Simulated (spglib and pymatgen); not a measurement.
**Lu5In4 in P6₃/mcm**

Space group P6₃/mcm (No. 193); a = 9.0391 Å, b = 9.0391 Å, c = 6.5069 Å, α = 90.00°, β = 90.00°, γ = 120.00°

```json
[
 {"atom": "Lu", "site": "4d", "symmetry": "3.2", "x": "0.3333", "y": "0.6667", "z": "0.0000"},
 {"atom": "Lu", "site": "6g", "symmetry": "m2m", "x": "0.2894", "y": "0.2894", "z": "0.2500"},
 {"atom": "In", "site": "2b", "symmetry": "-3.m", "x": "0.0000", "y": "0.0000", "z": "0.0000"},
 {"atom": "In", "site": "6g", "symmetry": "m2m", "x": "0.3731", "y": "0.3731", "z": "0.7500"}
]
```

In the conventional cell, repeated periodically, the Lu atom at (0.2894, 0.2894, 0.2500) of the first cell is replaced by Sc; no atom relaxes.

Q: Which space group has the crystal after this change?

A: Orthorhombic, point group mm2 (order 4, from 24), Pearson symbol oS36. (No energy is implied.) Sites in one of the equivalent settings:

Space group Amm2 (No. 38); a = 6.5069 Å, b = 15.6561 Å, c = 9.0391 Å, α = β = γ = 90.00°

| atom | site | symmetry | x | y | z |
|---|---|---|---|---|---|
| Lu | 8f | 1 | 0.2500 | 0.3333 | 0.0000 |
| Lu | 4e | m.. | 0.5000 | 0.1447 | 0.1447 |
| Lu | 4d | m.. | 0.0000 | 0.3553 | 0.3553 |
| Sc | 2a | mm2 | 0.0000 | 0.0000 | 0.2894 |
| Lu | 2b | mm2 | 0.5000 | 0.5000 | 0.2106 |
| In | 4c | .m. | 0.2500 | 0.0000 | 0.0000 |
| In | 4e | m.. | 0.5000 | 0.3135 | 0.3135 |
| In | 4d | m.. | 0.0000 | 0.1865 | 0.1865 |
| In | 2a | mm2 | 0.0000 | 0.0000 | 0.6269 |
| In | 2b | mm2 | 0.5000 | 0.5000 | 0.8731 |

Structure: Materials Project mp-1210556, relaxed with DFT. (spglib and pymatgen; tolerance 0.01 Å.)
